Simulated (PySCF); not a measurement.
SMILES O=[C]C(=O)O, doublet, PBE0/def2-SVP optimised geometry.

```
6

O      2.09    -0.14     0.00
C      0.93    -0.14     0.00
C     -0.47     0.02     0.00
O     -0.96     1.14     0.02
O     -1.15    -1.14    -0.03
H     -2.09    -0.90    -0.02
```

Density from PySCF with unrestricted PBE0/def2-TZVP at that geometry.

Minimum of the electron density along straight lines between bonded atoms, close to the bond critical point (lines longer than 1.1 times the sum of covalent radii, or with two minima, are not listed):

```csv
bond,length / Å,ρ at the minimum / e bohr⁻³,∇²ρ there / e bohr⁻⁵,position (fraction from the first atom)
O1–C2,1.162,0.459,0.65,0.67
C2–C3,1.406,0.295,-0.86,0.56
C3–O4,1.221,0.417,-0.36,0.34
C3–O5,1.345,0.313,-0.74,0.35
O5–H6,0.969,0.351,-2.43,0.81
```
